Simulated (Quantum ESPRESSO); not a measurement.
Field gradients of BaSrI$_{4}$ from a PBE PAW density (pw.x of a modified build of Quantum ESPRESSO, JTH datasets) with the all-electron reconstruction of Petrilli and co-workers. The input of pw.x:

```
&CONTROL
  calculation = 'scf'
  prefix = 'x'
  pseudo_dir = './pseudo'
  outdir = './out'
  tprnfor = .true.
/
&SYSTEM
  ibrav = 0
  nat = 6
  ntyp = 3
  ecutwfc = 40
  ecutrho = 160
  occupations = 'fixed'
  nbnd = 28
/
&ELECTRONS
  conv_thr = 1e-11
/
ATOMIC_SPECIES
Ba 137.327 Ba.GGA_PBE-JTH.UPF
Sr 87.620 Sr.GGA_PBE-JTH.UPF
I 126.904 I.GGA_PBE-JTH.UPF
CELL_PARAMETERS angstrom
    5.807090000000     0.000000000000     0.000000000000
    0.000000000000     5.807090000000     0.000000000000
    0.000000000000     0.000000000000     8.251030000000
ATOMIC_POSITIONS crystal
Ba     0.500000000000     0.500000000000     0.000000000000
Sr     0.000000000000     0.000000000000     0.500000000000
I      0.000000000000     0.500000000000     0.257940000000
I      0.000000000000     0.500000000000     0.742060000000
I      0.500000000000     0.000000000000     0.257940000000
I      0.500000000000     0.000000000000     0.742060000000
K_POINTS automatic
4 4 3 0 0 0
```
The cell comes from the Materials Project (a computed structure). It is BaSrI4 in P4/mmm; whether this form has been observed was not checked. Stability against distortions was not tested.

Vzz is the sum of three terms, each taken along its main axis: the smooth valence density, the ions (nucleus and frozen core) with the augmentation charges of all other spheres, and the all-electron minus smooth density in the atom's own sphere. The split hangs on the datasets.  Cores are frozen. Ba, Sr, I had no test against all-electron runs. Spin–orbit coupling is left out, a limit on Ba, I.

```json
[
 {"site": "Ba (atom 1)", "smooth valence density": "-0.007", "ions and other spheres": "0.006", "own sphere": "?", "Vzz (a.u.)": "?"},
 {"site": "Sr (atom 2)", "smooth valence density": "0.005", "ions and other spheres": "-0.005", "own sphere": "?", "Vzz (a.u.)": "?"},
 {"site": "I (atoms 3, 4, 5, 6)", "smooth valence density": "-0.007", "ions and other spheres": "0.004", "own sphere": "?", "Vzz (a.u.)": "?"}
]
```

Task: What belongs in the gaps?

Result: 
- Ba (atom 1), own sphere: -0.083
- Ba (atom 1), Vzz (a.u.): -0.084
- Sr (atom 2), own sphere: 0.029
- Sr (atom 2), Vzz (a.u.): 0.030
- I (atoms 3, 4, 5, 6), own sphere: -0.328
- I (atoms 3, 4, 5, 6), Vzz (a.u.): -0.331
